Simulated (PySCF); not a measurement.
Gas-phase reaction: 3 CH3GeH3 + 3 GeH2Cl2 ⇌ 6 GeH3Cl + C3H6 (propylene)

Energies from PySCF, thermal terms from the rigid-rotor harmonic-oscillator model, ideal gas at 1 bar. † marks an energy on the PBE0/def2-TZVP geometry and frequencies; other levels use their own. 6-31G* has spherical d functions here. All species are closed-shell singlets. B3LYP is the form with VWN-RPA correlation. Ge: all electrons, no relativistic terms.

B3LYP/6-31G* gives ΔH°(298 K) = 144 kJ.

Question: What do PBE0/def2-SVP†, B3LYP/def2-TZVP†, M06-2X/def2-TZVP† give?

Answer: PBE0/def2-SVP†: 175 kJ; B3LYP/def2-TZVP†: 144 kJ; M06-2X/def2-TZVP†: 179 kJ. For scale, ΔH°(298 K) is 144 kJ at this level, 171 kJ at ωB97M-V/def2-TZVP†, and runs from 57 to 200 kJ over the 20 levels computed († marks an energy on the PBE0/def2-TZVP geometry).
